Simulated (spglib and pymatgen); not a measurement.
The cell below is in an arbitrary setting: basis, origin, orientation and order of atoms are not standard.

```cif
data_PmRh3
_chemical_formula_sum 'Pm1 Rh3'
_space_group_name_H-M_alt 'P 1'
_space_group_IT_number 1
_cell_length_a 7.05303
_cell_length_b 4.07207
_cell_length_c 5.75878
_cell_angle_alpha 135.000
_cell_angle_beta 90.000
_cell_angle_gamma 125.265
loop_
_space_group_symop_operation_xyz
  'x, y, z'
loop_
_atom_site_label
_atom_site_type_symbol
_atom_site_fract_x
_atom_site_fract_y
_atom_site_fract_z
_atom_site_occupancy
Pm1 Pm 0.24878 0.82582 0.64928 1
Rh1 Rh 0.24878 0.82582 0.14928 1
Rh2 Rh 0.74878 0.32582 0.64928 1
Rh3 Rh 0.74878 0.32582 0.14928 1
```

Task: Find the space group, the conventional cell and the occupied Wyckoff positions.

Result: Cubic, point group m-3m, Pearson symbol cP4, Cu3Au type structure; the primitive cell holds 4 atoms. Sites, in one of the equivalent choices of origin:

Space group Pm-3m (No. 221); a = 4.0721 Å, b = 4.0721 Å, c = 4.0721 Å, α = 90.00°, β = 90.00°, γ = 90.00°

```tsv
atom	site	symmetry	x	y	z
Pm	1a	m-3m	0.0000	0.0000	0.0000
Rh	3c	4/mm.m	0.0000	0.5000	0.5000
```

Coordinates from mp-862959 of the Materials Project (computed, not measured). Worked out with spglib and pymatgen to 0.01 Å.
